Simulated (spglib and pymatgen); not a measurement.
```cif
data_Ba21Br6O45Ru12
_chemical_formula_sum 'Ba21 Ru12 Br6 O45'
_space_group_name_H-M_alt 'R-3m :H'
_space_group_IT_number 166
_space_group_name_Hall '-R 3 2"'
_cell_length_a 5.89784
_cell_length_b 5.89784
_cell_length_c 53.44527
_cell_angle_alpha 90.000
_cell_angle_beta 90.000
_cell_angle_gamma 120.000
loop_
_atom_site_label
_atom_site_type_symbol
_atom_site_symmetry_multiplicity
_atom_site_Wyckoff_symbol
_atom_site_fract_x
_atom_site_fract_y
_atom_site_fract_z
_atom_site_occupancy
Ba1 Ba 6 c 0.00000 0.00000 0.08140 1
Ba2 Ba 6 c 0.00000 0.00000 0.20850 1
Ba3 Ba 6 c 0.00000 0.00000 0.28723 1
Ba4 Ba 3 a 0.00000 0.00000 0.00000 1
Ru1 Ru 6 c 0.00000 0.00000 0.40513 1
Ru2 Ru 6 c 0.00000 0.00000 0.35327 1
Br1 Br 6 c 0.00000 0.00000 0.14373 1
O1 O 18 h 0.18262 0.36523 0.04453 1
O2 O 18 h 0.01117 0.50558 0.08963 1
O3 O 9 e 0.00000 0.50000 0.00000 1
```

Decompose the zone-centre vibrations into irreducible representations and say which are IR or Raman active.

Point group -3m, 28 atoms in the primitive cell, 84 modes. Γ = 10A1g + 2A2g + 12Eg + 3A1u + 13A2u + 16Eu. Acoustic: A2u + Eu. IR active: 12A2u + 15Eu. Raman active: 10A1g + 12Eg. Silent: 2A2g + 3A1u. (Labels as in phonopy's character tables, standard setting.)…

Coordinates from mp-556877 of the Materials Project (computed, not measured). By spglib and pymatgen, symprec 0.01 Å.
